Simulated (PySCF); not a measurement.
Gas-phase reaction: AlH2Cl + AlCl3 = 2 AlH + 4 Cl

Computed with PySCF and rigid-rotor harmonic-oscillator thermochemistry at 1 bar. † marks an energy on the PBE0/def2-TZVP geometry and frequencies; other levels use their own. MP2 freezes the core. 6-31G* has spherical d functions here. Open shells (unrestricted): Cl (multiplicity 2); the rest are closed-shell singlets. Spin-orbit splitting is ignored; it lowers the true energy and changes the entropy of Cl. B3LYP is the form with VWN-RPA correlation. AlH2Cl: computed as isolated molecules; such fragments, hydroxides, amides, oligomers or adducts are transient or little studied in the gas. MP2 isn't extrapolated to the basis-set limit.

M06-2X/def2-TZVP† gives ΔH°(298 K) = 1698 kJ.

Problem. What do HF/6-31G*, MP2/def2-TZVPP†, B3LYP/def2-TZVP† give?

Solution. HF/6-31G*: 1334 kJ; MP2/def2-TZVPP†: 1752 kJ; B3LYP/def2-TZVP†: 1620 kJ. For scale, ΔH°(298 K) is 1698 kJ at this level, 1700 kJ at ωB97M-V/def2-TZVP†, and runs from 1334 to 1904 kJ over the 20 levels computed.
